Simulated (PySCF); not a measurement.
Pb(I)(NH2) (H2INPb), SMILES [NH2][Pb][I] (connectivity only; charge and spin as stated), neutral, multiplicity 1.

Geometry optimised at PBE-D3(BJ)/def2-SVP. The def2 effective core potentials stand for the cores of I, Pb; spin–orbit coupling is left out. One conformer was computed; it need not be the lowest.

Computed with ωB97X/def2-TZVPD (PySCF).

Symmetry labels are those of the subgroup Cs that the program uses (full group Cs).

Computed valence orbital energies around the gap with their symmetry:
| orbital | symmetry | energy (eV) |
|---|---|---|
| HOMO−7 | A' | -21.21 |
| HOMO−6 | A' | -16.85 |
| HOMO−5 | A' | -15.69 |
| HOMO−4 | A' | -11.60 |
| HOMO−3 | A" | -9.91 |
| HOMO−2 | A' | -9.53 |
| HOMO−1 | A" | -9.13 |
| HOMO | A' | -9.13 |
| LUMO | A" | -0.74 |
| LUMO+1 | A' | 0.36 |
| LUMO+2 | A' | 1.20 |
| LUMO+3 | A' | 1.44 |
